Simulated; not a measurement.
A self-consistent single point of MnO₂ (P4_2/mnm, 6 atoms in the cell) with the unnamed code

Level of theory: PBE (plane waves, PAW; the unnamed code).

The input file:

Input for the unnamed code:
```yaml
crystal:
  lattice:
    - [4.31637200, 0.00000000, 0.00000000]
    - [0.00000000, 4.31637200, 0.00000000]
    - [0.00000000, 0.00000000, 2.81231900]
  atoms:
    - { symbol: Mn, position: [0.00000000, 0.00000000, 0.00000000], spin: 4.0 }
    - { symbol: Mn, position: [0.50000000, 0.50000000, 0.50000000], spin: 4.0 }
    - { symbol: O, position: [0.30492000, 0.30492000, 0.00000000] }
    - { symbol: O, position: [0.69508000, 0.69508000, 0.00000000] }
    - { symbol: O, position: [0.19508000, 0.80492000, 0.50000000] }
    - { symbol: O, position: [0.80492000, 0.19508000, 0.50000000] }
basis:
  ecutwfc: 420.0
kpoints:
  mp_grid: { grid: [5, 5, 8] }
hamiltonian:
  xc: pbe
  pseudopotentials: { kind: paw }
magnetization:
  spin_polarized: true
scf:
  occupations: { method: fermi_dirac, width: 0.1 }
output:
  forces: true
  eigenvalues: true
  stress: true
```

The program printed (abridged):

```
WARN dft: RAYON_NUM_THREADS=1 ignored (pool sized by the plan → 1); use --threads N
Pseudopotentials: kind: paw
Pseudopotential: Mn, paw, valence charge 15
Pseudopotential: O, paw, valence charge 6
Crystal: 6 atoms, lattice volume = 52.397 Å³
Basis set: ecut = 420 eV, 1025 PW (Γ), exchange–correlation on 60×60×40 points (8 copies of the dense FFT grid, shifted against one another)
Bands: 38, of which v1, the nominal top of the filled ones, is band 27 counted from 1 (26 counted from 0)
Symmetry: 16 space group operations
Space group: P42/mnm (ITA 136), of the structure as read, at distance tolerance 3.7e-5 Å
Magnetic group: BNS 136.495 (UNI 1155), of the structure as read, at distance tolerance 3.7e-5 Å
k-points: 30 of 200
Initial density: superposition of atomic densities (chi_scale 0.1, normalization cell, long waves kept (reshape's long-wave potential 0.00 eV rms))
Starting moments: Σ|m| = 8 μB on 2 of 6 sites
Initial wavefunctions: pseudopotential atomic-orbital guess
Eigensolver: davidson
Functional: x = pbe(κ = 0.804, μ = 0.2195149727645171), c = pbe(β = 0.06672455060314922)
iter 1 solved again at ethr=2.98e-3 eV; its pass at ethr=3.10e-3 eV (dr2=1.61e0 eV) is discarded
SCF iter   1: F=—  HF=-10067.038279 eV  |F-HF|=—  |Δ(HF+E_count)|=         —  Δρ=7.40e-2 (↑6.52e-2 ↓7.40e-2)  dr2=1.62e0  dr2_m=1.72e0  M=5.902 μB ∫|m|=6.156 μB  β_m=0.30  ethr=2.98e-3  ⟨swp⟩=1.0  Hψ=10626  notcnv=0
Mixer restart at iter 1: flushing history
all-band conjugate gradients solve this SCF's bands
preconditioner: auto → Kerker (q_TF=auto, 2.742 Å⁻¹)
spin=Collinear: Kerker preconditioning applied to the charge; magnetization (m = ρ↑ − ρ↓) channel mixes plain (no charge-response kernel on spin).
SCF iter   2: F=—  HF=-10066.738780 eV  |F-HF|=—  |Δ(HF+E_count)|=   2.99e-1  Δρ=5.75e-2 (↑4.83e-2 ↓5.75e-2)  dr2=1.02e0  dr2_m=1.02e0  M=5.869 μB ∫|m|=6.084 μB  β_m=0.65  ethr=2.98e-3  ⟨swp⟩=2.0  Hψ=2812  notcnv=0
SCF iter   3: F=—  HF=-10067.157183 eV  |F-HF|=—  |Δ(HF+E_count)|=   4.18e-1  Δρ=1.09e-2 (↑1.09e-2 ↓7.84e-3)  dr2=1.11e-1  dr2_m=2.08e-2  M=5.797 μB ∫|m|=5.892 μB  β_m=0.79  ethr=1.90e-3  ⟨swp⟩=2.9  Hψ=5090  notcnv=0  defer=39
SCF iter   4: F=—  HF=-10067.135037 eV  |F-HF|=—  |Δ(HF+E_count)|=         —  Δρ=3.26e-3 (↑3.26e-3 ↓3.05e-3)  dr2=1.85e-2  dr2_m=1.90e-3  M=5.834 μB ∫|m|=5.914 μB  β_m=0.79  ethr=2.06e-4  ⟨swp⟩=2.7  Hψ=4369  notcnv=0  defer=107
Mixer restart at iter 4: flushing history
SCF iter   5: F=—  HF=-10067.143683 eV  |F-HF|=—  |Δ(HF+E_count)|=   8.65e-3  Δρ=2.24e-3 (↑1.76e-3 ↓2.24e-3)  dr2=7.24e-3  dr2_m=2.19e-4  M=5.840 μB ∫|m|=5.918 μB  β_m=0.89  ethr=3.43e-5  ⟨swp⟩=1.5  Hψ=2404  notcnv=0  defer=114
SCF iter   6: F=—  HF=-10067.147302 eV  |F-HF|=—  |Δ(HF+E_count)|=   3.62e-3  Δρ=1.98e-3 (↑1.98e-3 ↓8.49e-4)  dr2=2.94e-3  dr2_m=2.16e-4  M=5.848 μB ∫|m|=5.928 μB  β_m=0.74  ethr=1.34e-5  ⟨swp⟩=2.0  Hψ=4231  notcnv=0  defer=118
SCF iter   7: F=—  HF=-10067.146773 eV  |F-HF|=—  |Δ(HF+E_count)|=   5.28e-4  Δρ=3.44e-4 (↑3.44e-4 ↓3.02e-4)  dr2=1.33e-4  dr2_m=1.11e-5  M=5.848 μB ∫|m|=5.928 μB  β_m=0.87  ethr=5.45e-6  ⟨swp⟩=2.3  Hψ=4008  notcnv=0  defer=118
SCF iter   8: F=—  HF=-10067.146962 eV  |F-HF|=—  |Δ(HF+E_count)|=   1.88e-4  Δρ=1.16e-4 (↑6.95e-5 ↓1.16e-4)  dr2=2.16e-5  dr2_m=6.24e-7  M=5.848 μB ∫|m|=5.928 μB  β_m=0.94  ethr=2.46e-7  ⟨swp⟩=2.0  Hψ=3173  notcnv=0  defer=118
SCF iter   9: F=—  HF=-10067.147052 eV  |F-HF|=—  |Δ(HF+E_count)|=   8.99e-5  Δρ=4.90e-5 (↑3.69e-5 ↓4.90e-5)  dr2=2.56e-6  dr2_m=3.75e-8  M=5.849 μB ∫|m|=5.928 μB  β_m=0.91  ethr=3.99e-8  ⟨swp⟩=2.0  Hψ=3252  notcnv=0  defer=118
SCF iter  10: F=—  HF=-10067.147053 eV  |F-HF|=—  |Δ(HF+E_count)|=   1.43e-6  Δρ=2.53e-5 (↑1.81e-5 ↓2.53e-5)  dr2=8.17e-7  dr2_m=1.14e-8  M=5.849 μB ∫|m|=5.928 μB  β_m=0.95  ethr=4.75e-9  ⟨swp⟩=2.0  Hψ=3155  notcnv=0  defer=118
SCF iter  11: F=—  HF=-10067.147053 eV  |F-HF|=—  |Δ(HF+E_count)|=   9.31e-8  Δρ=5.43e-6 (↑5.06e-6 ↓5.43e-6)  dr2=3.91e-8  dr2_m=2.86e-10  M=5.849 μB ∫|m|=5.928 μB  β_m=0.98  ethr=1.51e-9  ⟨swp⟩=2.5  Hψ=3664  notcnv=0  defer=118
SCF iter  12: F=-10067.147053 eV  HF=-10067.147053 eV  |F-HF|=1.47e-8  |Δ(HF+E_count)|=   3.31e-8  Δρ=3.86e-6 (↑2.31e-6 ↓3.86e-6)  dr2=1.72e-8  dr2_m=3.90e-10  M=5.849 μB ∫|m|=5.928 μB  ethr=7.24e-11  ⟨swp⟩=6.3  Hψ=8255  notcnv=0
SCF 1 converged in 12 iterations: F = -10067.147053 eV  dr2 = 1.72e-8
WARN: an SCF from antiferromagnetic starting moments (-4.00, 4.00, 0.00, 0.00, 0.00, 0.00 Bohr magnetons, atom by atom) was not made, by what the run has read …
SCF converged after 12 iterations
Magnetization: 5.8487 μB (29.9243 up, 24.0757 down)
Absolute magnetization: 5.9381 μB (∫|ρ↑−ρ↓|, with the PAW one-centre terms)
Spin contamination: 0.0435 ħ² per cell (⟨S²⟩ above its minimum at these occupations)
Per-site moments (μB) at R_I (Å): [(2.267126293544615, 0.76009099805792), (2.267126293544617, 0.76009099805792), (0.11510147524697736, 0.76009099805792), (0.11510147524697736, 0.76009099805792), (0.11510147524697745, 0.76009099805792), [...]
Free energy (F): -10067.147053 eV
Harris-Foulkes:  -10067.147053 eV  (|F-HF|=1.47e-8)
Internal energy: -10067.101248 eV  (E = F + TS)
E sigma→0 (E₀):  -10067.124151 eV
Entropy (-TS):   -0.045805 eV (-7.634 meV/atom)
Fermi energy:    12.188255 eV
--- Per-component energies (eV) ---
  E_band       = -532.477383
  E_kinetic    = 1309.065266
  E_local      = -5322.706452  (includes V_loc(G=0)·N_el)
  E_nonlocal   = 665.972339
  E_hartree    = 2101.416756
  E_xc         = -523.732313
  E_vxc        = -669.564263  (∫ρ·V_xc dr)
  E_paw        = -3221.315706  (= ΣΔE_a)
  E_vpaw       = -718.080850  (= ΣTr[D̂ρ^β])
  E_aug_tail   = 0.009878  (compensation charges beyond the density's cutoff)
  E_ewald      = -5075.811016
  E_smearing   = -0.045805  (= −TS)
  E_closure    = 0.000000  (closes the sum)
  Σ components = -10067.147053   (vs F -10067.147053, Δ=0.00e0)
--- Forces (eV/Å), atoms counted from 1 ---
  atom   1  Mn     0.00000000    -0.00000000    -0.00000000
  atom   2  Mn    -0.00000000    -0.00000000    -0.00000000
  atom   3  O     -0.20807693    -0.20807693    -0.00000000
  atom   4  O      0.20807693     0.20807693     0.00000000
  atom   5  O      0.20807693    -0.20807693     0.00000000
  atom   6  O     -0.20807693     0.20807693    -0.00000000
  max |Σ_I F_I| component: 8.33e-17 eV/Å
--- Stress (GPa, compression-positive) ---
       22.293141       0.000000       0.000000
        0.000000      22.293141       0.000000
        0.000000       0.000000      24.132903
  P = ⅓ Tr σ = 22.9064 GPa (229.064 kbar)
  The stress holds the Pulay correction. Without it, at fixed plane waves, as pw.x and ABINIT print it: P = 21.9709 GPa
--- Band table (eV; the first three rows and the last of 60) ---
  k-point 0 ↑: bands = ["-69.8657", "-69.8617", "-38.6296", "-38.6185", "-38.5455", "-38.5455", "-38.4901", "-38.4901", "-8.5605", "-6.5507", "-6.0484", "-6.0484", "3.4892", "4.1488", "4.7337", "5.7850", "5.7850", "7.6144", "7.6144", "8.2435", [...]
  k-point 1 ↑: bands = ["-69.8637", "-69.8601", "-38.6503", "-38.6401", "-38.5415", "-38.5415", "-38.4891", "-38.4891", "-8.3899", "-6.4917", "-6.0857", "-6.0857", "3.7175", "4.3130", "4.9258", "5.6443", "5.6443", "7.5638", "7.9063", "7.9063", [...]
  k-point 2 ↑: bands = ["-69.8590", "-69.8562", "-38.6998", "-38.6922", "-38.5316", "-38.5316", "-38.4872", "-38.4872", "-7.9250", "-6.3877", "-6.1769", "-6.1769", "4.3242", "4.7253", "5.4862", "5.5318", "5.5318", "6.4442", "7.5005", "8.1405", [...]
  k-point 29 ↓: bands = ["-66.8896", "-66.8896", "-35.9028", "-35.9026", "-35.6418", "-35.6417", "-35.5948", "-35.5945", "-6.3170", "-6.2975", "-6.1950", "-6.1781", "5.0199", "5.2570", "5.5251", "5.5930", "6.7372", "6.9937", "7.6218", "7.6688", [...]
```

The run converged in 12 iterations.

The starting cell comes from a database of computed structures (which also holds hypothetical and non-ambient phases and stackings), without a prior relaxation at this level. Its lattice was rescaled by a random factor within 2.5 % of one. The magnetic order is the one reached from the typed start; others were not searched systematically. The program warned that, by what it read of turns of the moments, another magnetic order lies lower. With a pressure of about 23 GPa the cell is away from its equilibrium volume at this level. The unnamed code's pressure includes its estimate of the finite-basis (Pulay) stress. Without the estimate this run gives 21.97 GPa.
